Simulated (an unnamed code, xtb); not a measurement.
One start, two levels: Al(Me)2(NH3), ligands placed rigidly round Al1: trigonal pyramidal.

```xyz
13

Al     0.3482     0.7863     0.8040
C     -0.0780     1.3520    -1.1132
H      0.7681     1.8590    -1.5913
H     -0.9049     2.0676    -1.1418
H     -0.3685     0.5389    -1.7906
C     -1.3641    -0.3008     1.0353
H     -1.2164    -1.3029     1.4554
H     -1.9246    -0.4360     0.1006
H     -2.0535     0.2083     1.7164
N      1.5839    -0.9595     0.2008
H      0.9656    -1.7419     0.3947
H      2.4439    -1.1008     0.7194
H      1.8002    -0.9703    -0.7895
```
Charge 0, spin multiplicity 2.

With GFN2-xTB (xtb 6.7.1) the first stationary point (minimum) lies 21.25 kJ/mol below the start; the intended bonds are there, in a shape that is pyramidal, angles summing to 297°; point group Cs.

What does PBE0/def2-TZVP, unrestricted (unnamed code) give from the same start?

The same connectivity: the first stationary point (minimum) lies 41.80 kJ/mol below the start; the intended bonds are there, in a shape that is pyramidal, angles summing to 315°; point group Cs.
Bond lengths (Å): Al1–C2 1.987, Al1–C6 1.987, Al1–N10 2.094, C2–H3 1.095, C2–H4 1.095, C2–H5 1.098, C6–H7 1.095, C6–H8 1.098, C6–H9 1.095, N10–H11 1.018, N10–H12 1.015, N10–H13 1.015; angles (°): C2–Al1–C6 116.9, C2–Al1–N10 99.1, C6–Al1–N10 99.1, Al1–C2–H3 113.3, Al1–C2–H4 110.7, Al1–C2–H5 111.7, H3–C2–H4 106.5, H3–C2–H5 107.7, H4–C2–H5 106.6, Al1–C6–H7 113.3, Al1–C6–H8 111.7, Al1–C6–H9 110.7, H7–C6–H8 107.7, H7–C6–H9 106.5 (the first ones only). GFN2-xTB: This xTB method has no spin polarisation; the multiplicity only sets the occupations.
PBE0: <S²> = 0.75. Bonds are judged by distance (1.2 times the sum of covalent radii, 1.32 for bridging hydrogen, 1.5 where pieces are held stiffly; atoms across a flat four-ring of two O, N, S or halogen bridges, and doubly bridged s-block atoms, are not joined).
